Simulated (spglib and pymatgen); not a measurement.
Space group Fm-3m (No. 225); a = 6.1408 Å, b = 6.1408 Å, c = 6.1408 Å, α = 90.00°, β = 90.00°, γ = 90.00°

| atom | site | symmetry | x | y | z |
|---|---|---|---|---|---|
| Er | 4a | m-3m | 0.0000 | 0.0000 | 0.0000 |
| Sb | 4b | m-3m | 0.5000 | 0.5000 | 0.5000 |

Problem. Expand the sites to the full conventional cell.

Solution. 8 atoms, in fractional coordinates:

```csv
atom,x,y,z
Er,0.0000,0.0000,0.0000
Er,0.0000,0.5000,0.5000
Er,0.5000,0.0000,0.5000
Er,0.5000,0.5000,0.0000
Sb,0.0000,0.0000,0.5000
Sb,0.0000,0.5000,0.0000
Sb,0.5000,0.0000,0.0000
Sb,0.5000,0.5000,0.5000
```

The structure is the DFT-relaxed one (GGA, GGA+U or r2SCAN) of Materials Project entry mp-2191. Worked out with spglib and pymatgen to 0.01 Å.
